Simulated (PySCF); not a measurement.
Gas-phase reaction: GaHCl₂ ⇌ GaH + 2 Cl

Method: PySCF energies (xtb for GFN2) plus ideal-gas RRHO corrections (1 bar). † marks an energy on the PBE0/def2-TZVP geometry and frequencies; other levels use their own. CCSD(T) freezes the core. 6-31G* has spherical d functions here. Open shells (unrestricted): Cl (multiplicity 2, electronic degeneracy 6); the rest are closed-shell singlets. GFN2 has no spin-polarisation term. Spin-orbit splitting is ignored; it lowers the true energy and changes the entropy of Cl. B3LYP is the form with VWN-RPA correlation. Ga: all electrons, no relativistic terms. GaHCl₂, GaH: computed as isolated molecules; such fragments, hydroxides, amides, oligomers or adducts are transient or little studied in the gas. CCSD(T) isn't extrapolated to the basis-set limit; its ΔH°(298 K) is 681.0 kJ in def2-SVP and 714.5 kJ in def2-TZVPP. The harmonic model lacks anharmonicity and excited electronic states, which grow with temperature; levels with a mode under 35 cm⁻¹ are left out.

ΔH° and ΔS° at 298 K: B3LYP/6-31G* 659 kJ, 235 J/K; CCSD(T)/def2-TZVPP† 715 kJ, 236 J/K; GFN2-xTB 733 kJ, 234 J/K; PBE/def2-SVP 735 kJ, 235 J/K.

With the heat capacities included, give log10 K (1 bar) at 500, 1000, 1600, 1800, 2500 K from B3LYP/6-31G*, CCSD(T)/def2-TZVPP†, GFN2-xTB, PBE/def2-SVP.


```json
[
 {"T (K)": "500", "B3LYP/6-31G*": "-56.5", "CCSD(T)/def2-TZVPP†": "-62.3", "GFN2-xTB": "-64.3", "PBE/def2-SVP": "-64.5"},
 {"T (K)": "1000", "B3LYP/6-31G*": "-22.1", "CCSD(T)/def2-TZVPP†": "-24.9", "GFN2-xTB": "-26.0", "PBE/def2-SVP": "-26.1"},
 {"T (K)": "1600", "B3LYP/6-31G*": "-9.2", "CCSD(T)/def2-TZVPP†": "-10.9", "GFN2-xTB": "-11.6", "PBE/def2-SVP": "-11.7"},
 {"T (K)": "1800", "B3LYP/6-31G*": "-6.8", "CCSD(T)/def2-TZVPP†": "-8.3", "GFN2-xTB": "-8.9", "PBE/def2-SVP": "-9.0"},
 {"T (K)": "2500", "B3LYP/6-31G*": "-1.4", "CCSD(T)/def2-TZVPP†": "-2.5", "GFN2-xTB": "-3.0", "PBE/def2-SVP": "-3.0"}
]
```
